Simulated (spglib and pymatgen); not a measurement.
Space group P2₁/c (No. 14); a = 8.9751 Å, b = 5.5069 Å, c = 12.0633 Å, α = 90.00°, β = 118.11°, γ = 90.00°

| atom | site | symmetry | x | y | z |
|---|---|---|---|---|---|
| Sm | 4e | 1 | 0.1877 | 0.7389 | 0.2643 |
| Pt | 4e | 1 | 0.2724 | 0.2442 | 0.0425 |
| F | 4e | 1 | 0.2920 | 0.0668 | 0.4136 |
| F | 4e | 1 | 0.7205 | 0.0577 | 0.0393 |
| F | 4e | 1 | 0.5173 | 0.2333 | 0.1392 |
| F | 4e | 1 | 0.0270 | 0.2571 | 0.4499 |
| F | 4e | 1 | 0.2732 | 0.5404 | 0.1304 |
| F | 4e | 1 | 0.2579 | 0.0610 | 0.1747 |
| F | 4e | 1 | 0.0375 | 0.3964 | 0.2306 |

Problem. List all atoms of the conventional cell.

Solution. 36 atoms, in fractional coordinates:

| atom | x | y | z |
|---|---|---|---|
| Sm | 0.1877 | 0.7389 | 0.2643 |
| Sm | 0.1877 | 0.7611 | 0.7643 |
| Sm | 0.8123 | 0.2389 | 0.2357 |
| Sm | 0.8123 | 0.2611 | 0.7357 |
| Pt | 0.2724 | 0.2442 | 0.0425 |
| Pt | 0.2724 | 0.2558 | 0.5425 |
| Pt | 0.7276 | 0.7442 | 0.4575 |
| Pt | 0.7276 | 0.7558 | 0.9575 |
| F | 0.2920 | 0.0668 | 0.4136 |
| F | 0.2920 | 0.4332 | 0.9136 |
| F | 0.7080 | 0.5668 | 0.0864 |
| F | 0.7080 | 0.9332 | 0.5864 |
| F | 0.2795 | 0.5577 | 0.4607 |
| F | 0.2795 | 0.9423 | 0.9607 |
| F | 0.7205 | 0.0577 | 0.0393 |
| F | 0.7205 | 0.4423 | 0.5393 |
| F | 0.4827 | 0.7333 | 0.3608 |
| F | 0.4827 | 0.7667 | 0.8608 |
| F | 0.5173 | 0.2333 | 0.1392 |
| F | 0.5173 | 0.2667 | 0.6392 |
| F | 0.0270 | 0.2429 | 0.9499 |
| F | 0.0270 | 0.2571 | 0.4499 |
| F | 0.9730 | 0.7429 | 0.5501 |
| F | 0.9730 | 0.7571 | 0.0501 |
| F | 0.2732 | 0.5404 | 0.1304 |
| F | 0.2732 | 0.9596 | 0.6304 |
| F | 0.7268 | 0.0404 | 0.3696 |
| F | 0.7268 | 0.4596 | 0.8696 |
| F | 0.2579 | 0.0610 | 0.1747 |
| F | 0.2579 | 0.4390 | 0.6747 |
| F | 0.7421 | 0.5610 | 0.3253 |
| F | 0.7421 | 0.9390 | 0.8253 |
| F | 0.0375 | 0.1036 | 0.7306 |
| F | 0.0375 | 0.3964 | 0.2306 |
| F | 0.9625 | 0.6036 | 0.7694 |
| F | 0.9625 | 0.8964 | 0.2694 |

The structure is the DFT-relaxed one (GGA, GGA+U or r2SCAN) of Materials Project entry mp-17569. By spglib and pymatgen, symprec 0.01 Å.
